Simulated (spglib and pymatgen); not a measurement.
**CuMoF$_{6}$: a form to analyse**

This cell was written in a non-standard basis with a shifted origin.

```
CELL_PARAMETERS angstrom
      4.83426    -2.74920    -4.69120
     -4.91990     0.00000     0.00000
      7.33891     4.41491     0.00000
ATOMIC_POSITIONS crystal
  Cu 0.61858 0.35160 0.91958
  F  0.88313 0.57343 0.45764
  F  0.86829 0.50728 0.06883
  F  0.87951 0.60365 0.79044
  F  0.35765 0.09955 0.04872
  F  0.36887 0.19592 0.77033
  F  0.35403 0.12977 0.38152
  Mo 0.11858 0.35160 0.91958
```

Task: Find the space group, the conventional cell and the occupied Wyckoff positions.

Result: Triclinic, point group -1, Pearson symbol aP8; the primitive cell holds 8 atoms. Sites, in one of the equivalent choices of origin:

Space group P-1 (No. 2); a = 4.920 Å, b = 5.034 Å, c = 5.438 Å, α = 63.20°, β = 89.10°, γ = 61.28°

| atom | site | symmetry | x | y | z |
|---|---|---|---|---|---|
| Cu | 1a | -1 | 0.0000 | 0.0000 | 0.0000 |
| Mo | 1f | -1 | 0.5000 | 0.0000 | 0.5000 |
| F | 2i | 1 | 0.2433 | 0.1493 | 0.7503 |
| F | 2i | 1 | 0.4192 | 0.4619 | 0.2645 |
| F | 2i | 1 | 0.1203 | 0.1291 | 0.2609 |

Coordinates from mp-19859 of the Materials Project (computed, not measured). By spglib and pymatgen, symprec 0.01 Å.
